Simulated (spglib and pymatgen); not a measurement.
## Cs(OsO₃)₂ in Fd-3m

```cif
data_Cs8O48Os16
_chemical_formula_sum 'Cs8 Os16 O48'
_space_group_name_H-M_alt 'Fd-3m :1'
_space_group_IT_number 227
_space_group_name_Hall 'F 4d 2 3 -1d'
_cell_length_a 10.19057
_cell_length_b 10.19057
_cell_length_c 10.19057
_cell_angle_alpha 90.000
_cell_angle_beta 90.000
_cell_angle_gamma 90.000
loop_
_atom_site_label
_atom_site_type_symbol
_atom_site_symmetry_multiplicity
_atom_site_Wyckoff_symbol
_atom_site_fract_x
_atom_site_fract_y
_atom_site_fract_z
_atom_site_occupancy
Cs1 Cs 8 a 0.00000 0.00000 0.00000 1
Os1 Os 16 d 0.62500 0.62500 0.62500 1
O1 O 48 f 0.00000 0.00000 0.31102 1
```

**Question.** Do the factor-group analysis of the Γ-point phonons.

**Answer.** Point group m-3m, 18 atoms in the primitive cell, 54 modes. Γ = A1g + Eg + 2T1g + 4T2g + 2A2u + 2Eu + 6T1u + 3T2u. Acoustic: T1u. IR active: 5T1u. Raman active: A1g + Eg + 4T2g. Silent: 2T1g + 2A2u + 2Eu + 3T2u. (Labels as in phonopy's character tables, standard setting.)

Coordinates from mp-559998 of the Materials Project (computed, not measured). (spglib and pymatgen; tolerance 0.01 Å.)
